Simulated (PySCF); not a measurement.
Gas-phase reaction: 3 BO + Cl2 ⇌ B2O3 + BCl2

Energies from PySCF, thermal terms from the rigid-rotor harmonic-oscillator model, ideal gas at 1 bar. Table values come from the NASA 1993 polynomials. After a fit of one offset per element over all species, the range-separated, M06-2X, PBE0/def2-QZVP and CCSD(T)/def2-TZVPP enthalpies, where run, lie to one side of the table for BO (+18 kJ/mol), BCl2 (+48 kJ/mol): a fault of the table's entry, another state or a shared error of the levels is possible; this was not checked at source. † marks an energy on the PBE0/def2-TZVP geometry and frequencies. CCSD(T) freezes the core. Open shells (unrestricted): BO (multiplicity 2), BCl2 (multiplicity 2); the rest are closed-shell singlets. CCSD(T) isn't extrapolated to the basis-set limit. The table's entry may be an old estimate for BO, B2O3, BCl2 (not checked at source).

CCSD(T)/def2-SVP† gives ΔH°(298 K) = -907.8 kJ.

What does r2SCAN/def2-TZVP† give, and where does the table lie?

r2SCAN/def2-TZVP†: -903.8 kJ. Table: -915.5 kJ.
